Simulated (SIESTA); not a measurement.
SIESTA run on MgF₂ (P4_2/mnm, 6 atoms in the cell): self-consistent single point.

Computed with LDA PW92, numerical atomic orbitals DZP, PseudoDojo LDA standard norm-conserving potentials (rewritten from UPF to PSML) in SIESTA.

```
MgF2
1.0
    4.73273     0.00000     0.00000
    0.00000     4.73273     0.00000
    0.00000     0.00000     3.12442
Mg F
2 4
Direct
  0.00000   0.00000   0.00000
  0.50000   0.50000   0.50000
  0.30300   0.30300   0.00000
  0.80300   0.19700   0.50000
  0.19700   0.80300   0.50000
  0.69700   0.69700   0.00000
```

Reference input (self-consistent single point, DFT, GGA PBE, numerical atomic orbitals DZP, PseudoDojo PBE standard norm-conserving potentials (rewritten from UPF to PSML)): XC.functional = GGA; XC.authors = PBE; potentials = PseudoDojo PBE standard; PAO.BasisSize = DZP; PAO.EnergyShift = 0.01 Ry; MeshCutoff = 300 Ry; kgrid.MonkhorstPack = 4 4 6; OccupationFunction = FD; ElectronicTemperature = 232.09 K; MaxSCFIterations = 150; SCF.Mixer.Method = Pulay; SCF.Mixer.Weight = 0.2. This run's input differs from it in these lines:

```diff
@@ -1,2 +1,2 @@
-# files in the folder: Mg.psml F.psml (PseudoDojo PBE standard)
+# files in the folder: Mg.psml F.psml (PseudoDojo LDA standard)
 SystemName  MgF2
@@ -26,4 +26,4 @@
 
-XC.functional                GGA
-XC.authors                   PBE
+XC.functional                LDA
+XC.authors                   PW92
 PAO.BasisSize                DZP
```

Log, with long lists cut:

```
        iscf     Eharris(eV)        E_KS(eV)     FreeEng(eV)     dDmax    Ef(eV) dHmax(eV)
   scf:    1    -5913.788791    -5908.145822    -5908.145822  1.545491 -8.874543  5.109824
   scf:    2    -5909.323434    -5908.792387    -5908.792387  0.067607 -4.511282  3.763986
   scf:    3    -5909.152614    -5909.055942    -5909.055942  0.073697 -5.307339  1.599081
   scf:    4    -5909.085139    -5909.073936    -5909.073936  0.030140 -6.067422  0.115505
   scf:    5    -5909.068604    -5909.072923    -5909.072923  0.012298 -6.062991  0.155697
   scf:    6    -5909.075665    -5909.074859    -5909.074859  0.007401 -6.062194  0.001890
   scf:    7    -5909.074860    -5909.074860    -5909.074860  0.000162 -6.059688  0.002815
   scf:    8    -5909.074860    -5909.074860    -5909.074860  0.000045 -6.061051  0.000580
SCF Convergence by DM+H criterion
max |DM_out - DM_in|         :     0.0000448670
max |H_out - H_in|      (eV) :     0.0005800651
SCF cycle converged after 8 iterations

Using DM_out to compute the final energy and forces

siesta: E_KS(eV) =            -5909.0749

siesta: E_KS - E_eggbox =     -5909.0749

siesta: Atomic forces (eV/Ang):
     1    0.000000   -0.000000   -0.000000
     2    0.000000   -0.000000   -0.000000
     3    0.151592    0.151592    0.000000
     4    0.151592   -0.151592    0.000000
     5   -0.151592    0.151592    0.000000
     6   -0.151592   -0.151592    0.000000
   Tot   -0.000000   -0.000000   -0.000000
   Max    0.151592
   Res    0.101061    sqrt( Sum f_i^2 / 3N )
   Max    0.151592    constrained

   [... lines left out ...]
siesta: FreeEng =     -5909.074860
siesta: Cell volume =         69.982991 Ang**3
siesta:        -144.77866643       -147.10006528  kBar
   [... lines left out ...]
   4  7.440   1.812   0.035   2.074   2.008   2.074  -0.202  -0.169  -0.202
   [... 5 lines left out ...]

mulliken: Qtot =       48.000

Mulliken Atomic Populations:
Atom #   charge [q] valence [e]  Species
     1     0.879234    9.120766  Mg
     2     0.879234    9.120766  Mg
     3    -0.439617    7.439617  F
     4    -0.439617    7.439617  F
     5    -0.439617    7.439617  F
     6    -0.439617    7.439617  F
 Total    -0.000000
```

The run converged in 8 iterations. Against the reference run the pressure goes from -6.11 to -14.48 GPa, the largest force goes from 0.140 to 0.214 eV/Å and the gap on the mesh goes from 6.393 to 6.019 eV.

The starting cell has typed, rounded lattice constants, without a prior relaxation at this level. Its lattice was rescaled by a random factor within 2.5 % of one. Values carry the incompleteness of an atom-centred basis. With a pressure of about -14 GPa the cell is away from its equilibrium volume at this level.
